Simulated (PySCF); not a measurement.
Gas-phase reaction: Sn2O2 + H2O2 ⇌ 2 SnO2 + 2 H

Energies from PySCF (xtb for GFN2), thermal terms from the rigid-rotor harmonic-oscillator model, ideal gas at 1 bar. † marks an energy on the PBE0/def2-TZVP geometry and frequencies; other levels use their own. CCSD(T) freezes the core. Open shells (unrestricted): H (multiplicity 2); the rest are closed-shell singlets. GFN2 has no spin-polarisation term. B3LYP is the form with VWN-RPA correlation. Sn: scalar-relativistic def2 core potential, no spin-orbit coupling. Sn2O2, SnO2: computed as isolated molecules; such fragments, hydroxides, amides, oligomers or adducts are transient or little studied in the gas. CCSD(T) isn't extrapolated to the basis-set limit. Warning, large T1 diagnostic: Sn2O2, SnO2 (CCSD(T)/def2-TZVPP†). Warning, point group unlike the PBE0 one: H2O2 (GFN2-xTB).

```tsv
level	ΔH°(298 K), kJ
B3LYP/def2-TZVP†	884
BLYP/def2-TZVP†	798
CCSD(T)/def2-TZVPP†	…
GFN2-xTB	…
PBE/def2-SVP	872
PBE0/def2-TZVP	891
ωB97M-V/def2-TZVP†	…
```

Q: What belongs in the gaps?

A: 
- CCSD(T)/def2-TZVPP†, ΔH°(298 K), kJ: 873
- GFN2-xTB, ΔH°(298 K), kJ: 925
- ωB97M-V/def2-TZVP†, ΔH°(298 K), kJ: 940
